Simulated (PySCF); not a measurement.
Gas-phase reaction: SnH₄ + 4 Cl + 3 SnO₂ = 4 SnHCl + 2 O₃

Computed with PySCF (xtb for GFN2) and rigid-rotor harmonic-oscillator thermochemistry at 1 bar. † marks an energy on the PBE0/def2-TZVP geometry and frequencies; other levels use their own. MP2 and CCSD(T) freeze the core. Open shells (unrestricted): Cl (multiplicity 2, electronic degeneracy 6); the rest are closed-shell singlets. GFN2 has no spin-polarisation term. Spin-orbit splitting is ignored; it lowers the true energy and changes the entropy of Cl. Sn: scalar-relativistic def2 core potential, no spin-orbit coupling. SnO₂, SnHCl: computed as isolated molecules; such fragments, hydroxides, amides, oligomers or adducts are transient or little studied in the gas. MP2 isn't extrapolated to the basis-set limit; its ΔH°(298 K) is -337.0 kJ in def2-SVP and -267.5 kJ in def2-TZVPP. CCSD(T) isn't extrapolated to the basis-set limit; its ΔH°(298 K) is -403.2 kJ in def2-SVP and -284.9 kJ in def2-TZVPP. The harmonic model lacks anharmonicity and excited electronic states, which grow with temperature; levels with a mode under 35 cm⁻¹ are left out. Strong static correlation: O₃. Warning, large T1 diagnostic: O₃, SnO₂ (CCSD(T)/def2-SVP†).

```
level              ΔE electronic, kJ  ΔH°(298 K), kJ  ΔS°(298 K), J/K  ΔG°(600 K), kJ
-----------------  -----------------  --------------  ---------------  --------------
BLYP/def2-TZVP†                 -374            -382              -98            -320
CCSD(T)/def2-SVP†               -395            -403              -98            -341
GFN2-xTB                        -701            -718             -118            -645
M06-2X/def2-TZVP†               -356            -363              -98            -301
MP2/def2-SVP†                   -329            -337              -98            -274
PBE/def2-SVP                    -629            -638             -103            -573
PBE0/def2-SVP†                  -614            -622              -98            -559
LDA/def2-TZVP†                  -604            -612              -98            -550
```
ΔH° is lowest at GFN2-xTB and highest at MP2/def2-SVP†. No reference value is set beside these.
